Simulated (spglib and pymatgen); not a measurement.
**GdInCu4 in F-43m**

```cif
data_Cu16Gd4In4
_chemical_formula_sum 'Gd4 In4 Cu16'
_space_group_name_H-M_alt 'F-43m'
_space_group_IT_number 216
_space_group_name_Hall 'F -4 2 3'
_cell_length_a 7.20545
_cell_length_b 7.20545
_cell_length_c 7.20545
_cell_angle_alpha 90.000
_cell_angle_beta 90.000
_cell_angle_gamma 90.000
loop_
_atom_site_label
_atom_site_type_symbol
_atom_site_symmetry_multiplicity
_atom_site_Wyckoff_symbol
_atom_site_fract_x
_atom_site_fract_y
_atom_site_fract_z
_atom_site_occupancy
Gd1 Gd 4 a 0.00000 0.00000 0.00000 1
In1 In 4 d 0.75000 0.75000 0.75000 1
Cu1 Cu 16 e 0.37548 0.37548 0.37548 1
```

**Question.** Decompose the zone-centre vibrations into irreducible representations and say which are IR or Raman active.

**Answer.** Point group -43m, 6 atoms in the primitive cell, 18 modes. Γ = A1 + E + T1 + 4T2. Acoustic: T2. IR active: 3T2. Raman active: A1 + E + 3T2. Silent: T1. (Labels as in phonopy's character tables, standard setting.)

Structure: Materials Project mp-1077293, relaxed with DFT. Analysis: spglib and pymatgen, 0.01 Å.
